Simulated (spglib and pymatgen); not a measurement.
Space group P-6m2 (No. 187); a = 4.132 Å, b = 4.132 Å, c = 11.902 Å, α = 90.00°, β = 90.00°, γ = 120.00°

```
atom  site  symmetry       x       y       z
----  ----  --------  ------  ------  ------
Mn      2g       3m.  0.0000  0.0000  0.1150
Mn      2g       3m.  0.0000  0.0000  0.3743
Te      1f      -6m2  0.6667  0.3333  0.5000
Te      2h       3m.  0.3333  0.6667  0.2479
Se      1e      -6m2  0.6667  0.3333  0.0000
```

Q: Decompose the zone-centre vibrations into irreducible representations and say which are IR or Raman active.

A: Point group -6m2, 8 atoms in the primitive cell, 24 modes. Γ = 3A1' + 5E' + 5A2'' + 3E''. Acoustic: E' + A2''. IR active: 4E' + 4A2''. Raman active: 3A1' + 4E' + 3E''. Silent: none. (Labels as in phonopy's character tables, standard setting.)

The structure is the DFT-relaxed one (GGA, GGA+U or r2SCAN) of Materials Project entry mp-1221977. Analysis: spglib and pymatgen, 0.01 Å.
